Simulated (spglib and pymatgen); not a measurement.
Space group P6₃/mmc (No. 194); a = b = 3.730 Å, c = 11.945 Å, α = β = 90.00°, γ = 120.00°

| atom | site | symmetry | x | y | z |
|---|---|---|---|---|---|
| Pr | 2a | -3m. | 0.0000 | 0.0000 | 0.0000 |
| Nd | 2c | -6m2 | 0.3333 | 0.6667 | 0.2500 |

Problem. Which lines does a powder of this crystal give with Cu Kα radiation (λ = 1.54184 Å)?

Solution. Simulated powder pattern, Cu Kα, λ = 1.54184 Å (kinematic, ideal powder, no thermal factors, no anomalous dispersion; the 30 strongest lines at most, above 1 %, up to 2θ = 90°):

```json
[
 {"2θ (°)": "27.62", "d (Å)": "3.230", "I/Imax (%)": "7.4", "hkl": "(1 0 -1 0)"},
 {"2θ (°)": "28.63", "d (Å)": "3.118", "I/Imax (%)": "44", "hkl": "(1 0 -1 1)"},
 {"2θ (°)": "29.92", "d (Å)": "2.986", "I/Imax (%)": "34", "hkl": "(0004)"},
 {"2θ (°)": "31.49", "d (Å)": "2.841", "I/Imax (%)": "100", "hkl": "(1 0 -1 2)"},
 {"2θ (°)": "35.80", "d (Å)": "2.508", "I/Imax (%)": "24", "hkl": "(1 0 -1 3)"},
 {"2θ (°)": "41.17", "d (Å)": "2.193", "I/Imax (%)": "5.0", "hkl": "(1 0 -1 4)"},
 {"2θ (°)": "47.33", "d (Å)": "1.921", "I/Imax (%)": "11", "hkl": "(1 0 -1 5)"},
 {"2θ (°)": "48.84", "d (Å)": "1.865", "I/Imax (%)": "26", "hkl": "(1 1 -2 0)"},
 {"2θ (°)": "54.11", "d (Å)": "1.695", "I/Imax (%)": "21", "hkl": "(1 0 -1 6)"},
 {"2θ (°)": "57.59", "d (Å)": "1.600", "I/Imax (%)": "6.1", "hkl": "(2 0 -2 1)"},
 {"2θ (°)": "58.34", "d (Å)": "1.582", "I/Imax (%)": "30", "hkl": "(1 1 -2 4)"},
 {"2θ (°)": "59.27", "d (Å)": "1.559", "I/Imax (%)": "16", "hkl": "(2 0 -2 2)"},
 {"2θ (°)": "61.45", "d (Å)": "1.509", "I/Imax (%)": "5.0", "hkl": "(1 0 -1 7)"},
 {"2θ (°)": "62.01", "d (Å)": "1.497", "I/Imax (%)": "4.8", "hkl": "(2 0 -2 3)"},
 {"2θ (°)": "62.17", "d (Å)": "1.493", "I/Imax (%)": "4.2", "hkl": "(0008)"},
 {"2θ (°)": "65.73", "d (Å)": "1.421", "I/Imax (%)": "1.2", "hkl": "(2 0 -2 4)"},
 {"2θ (°)": "69.33", "d (Å)": "1.355", "I/Imax (%)": "1.1", "hkl": "(1 0 -1 8)"},
 {"2θ (°)": "70.37", "d (Å)": "1.338", "I/Imax (%)": "3.3", "hkl": "(2 0 -2 5)"},
 {"2θ (°)": "75.85", "d (Å)": "1.254", "I/Imax (%)": "7.8", "hkl": "(2 0 -2 6)"},
 {"2θ (°)": "77.80", "d (Å)": "1.228", "I/Imax (%)": "2.5", "hkl": "(1 0 -1 9)"},
 {"2θ (°)": "78.81", "d (Å)": "1.214", "I/Imax (%)": "4.9", "hkl": "(2 1 -3 1)"},
 {"2θ (°)": "80.26", "d (Å)": "1.196", "I/Imax (%)": "14", "hkl": "(2 1 -3 2)"},
 {"2θ (°)": "82.18", "d (Å)": "1.173", "I/Imax (%)": "2.2", "hkl": "(2 0 -2 7)"},
 {"2θ (°)": "82.68", "d (Å)": "1.167", "I/Imax (%)": "4.4", "hkl": "(2 1 -3 3)"},
 {"2θ (°)": "82.81", "d (Å)": "1.166", "I/Imax (%)": "11", "hkl": "(1 1 -2 8)"},
 {"2θ (°)": "86.03", "d (Å)": "1.130", "I/Imax (%)": "1.2", "hkl": "(2 1 -3 4)"},
 {"2θ (°)": "86.96", "d (Å)": "1.120", "I/Imax (%)": "5.7", "hkl": "(1 0 -1 10)"}
]
```

The structure is the DFT-relaxed one (GGA, GGA+U or r2SCAN) of Materials Project entry mp-1219716. By spglib and pymatgen, symprec 0.01 Å.
